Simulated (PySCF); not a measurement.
Gas-phase reaction: 2 GaH2Cl + 2 HCl = 2 GaCl2 + 3 H2

Method: PySCF energies (xtb for GFN2) plus ideal-gas RRHO corrections (1 bar). † marks an energy on the PBE0/def2-TZVP geometry and frequencies; other levels use their own. MP2 and CCSD(T) freeze the core. Open shells (unrestricted): GaCl2 (multiplicity 2); the rest are closed-shell singlets. GFN2 has no spin-polarisation term. Ga: all electrons, no relativistic terms. GaH2Cl, GaCl2: computed as isolated molecules; such fragments, hydroxides, amides, oligomers or adducts are transient or little studied in the gas. MP2 isn't extrapolated to the basis-set limit. CCSD(T) isn't extrapolated to the basis-set limit.

GFN2-xTB gives ΔH°(298 K) = -68 kJ.

Task: What do CCSD(T)/def2-SVP†, CCSD(T)/def2-TZVPP†, MP2/def2-SVP† give?

Result: CCSD(T)/def2-SVP†: 29 kJ; CCSD(T)/def2-TZVPP†: 28 kJ; MP2/def2-SVP†: 17 kJ. For scale, ΔH°(298 K) is -68 kJ at this level, 13 kJ at ωB97M-V/def2-TZVP†, and runs from -68 to 43 kJ over the 20 levels computed († marks an energy on the PBE0/def2-TZVP geometry).
